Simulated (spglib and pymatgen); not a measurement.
Space group C2/c (No. 15); a = 15.337 Å, b = 4.932 Å, c = 8.762 Å, α = γ = 90.00°, β = 115.01°

```
atom  site  symmetry       x       y       z
----  ----  --------  ------  ------  ------
Li      8f         1  0.1900  0.3566  0.0523
Cr      4b        -1  0.0000  0.5000  0.0000
P       8f         1  0.1029  0.1316  0.3147
O       8f         1  0.1013  0.3455  0.4394
O       8f         1  0.3214  0.4205  0.1102
O       4e         2  0.0000  0.0232  0.7500
O       8f         1  0.1054  0.2644  0.1592
```

Generate every atomic position in the conventional cell.

48 atoms, in fractional coordinates:

| atom | x | y | z |
|---|---|---|---|
| Li | 0.1900 | 0.3566 | 0.0523 |
| Li | 0.1900 | 0.6434 | 0.5523 |
| Li | 0.3100 | 0.1434 | 0.9477 |
| Li | 0.3100 | 0.8566 | 0.4477 |
| Li | 0.6900 | 0.1434 | 0.5523 |
| Li | 0.6900 | 0.8566 | 0.0523 |
| Li | 0.8100 | 0.3566 | 0.4477 |
| Li | 0.8100 | 0.6434 | 0.9477 |
| Cr | 0.0000 | 0.5000 | 0.0000 |
| Cr | 0.0000 | 0.5000 | 0.5000 |
| Cr | 0.5000 | 0.0000 | 0.0000 |
| Cr | 0.5000 | 0.0000 | 0.5000 |
| P | 0.1029 | 0.1316 | 0.3147 |
| P | 0.1029 | 0.8684 | 0.8147 |
| P | 0.3971 | 0.3684 | 0.6853 |
| P | 0.3971 | 0.6316 | 0.1853 |
| P | 0.6029 | 0.3684 | 0.8147 |
| P | 0.6029 | 0.6316 | 0.3147 |
| P | 0.8971 | 0.1316 | 0.1853 |
| P | 0.8971 | 0.8684 | 0.6853 |
| O | 0.1013 | 0.3455 | 0.4394 |
| O | 0.1013 | 0.6545 | 0.9394 |
| O | 0.3987 | 0.1545 | 0.5606 |
| O | 0.3987 | 0.8455 | 0.0606 |
| O | 0.6013 | 0.1545 | 0.9394 |
| O | 0.6013 | 0.8455 | 0.4394 |
| O | 0.8987 | 0.3455 | 0.0606 |
| O | 0.8987 | 0.6545 | 0.5606 |
| O | 0.1786 | 0.0795 | 0.8898 |
| O | 0.1786 | 0.9205 | 0.3898 |
| O | 0.3214 | 0.4205 | 0.1102 |
| O | 0.3214 | 0.5795 | 0.6102 |
| O | 0.6786 | 0.4205 | 0.3898 |
| O | 0.6786 | 0.5795 | 0.8898 |
| O | 0.8214 | 0.0795 | 0.6102 |
| O | 0.8214 | 0.9205 | 0.1102 |
| O | 0.0000 | 0.0232 | 0.7500 |
| O | 0.0000 | 0.9768 | 0.2500 |
| O | 0.5000 | 0.4768 | 0.2500 |
| O | 0.5000 | 0.5232 | 0.7500 |
| O | 0.1054 | 0.2644 | 0.1592 |
| O | 0.1054 | 0.7356 | 0.6592 |
| O | 0.3946 | 0.2356 | 0.8408 |
| O | 0.3946 | 0.7644 | 0.3408 |
| O | 0.6054 | 0.2356 | 0.6592 |
| O | 0.6054 | 0.7644 | 0.1592 |
| O | 0.8946 | 0.2644 | 0.3408 |
| O | 0.8946 | 0.7356 | 0.8408 |

The structure is the DFT-relaxed one (GGA, GGA+U or r2SCAN) of Materials Project entry mp-26965. Worked out with spglib and pymatgen to 0.01 Å.
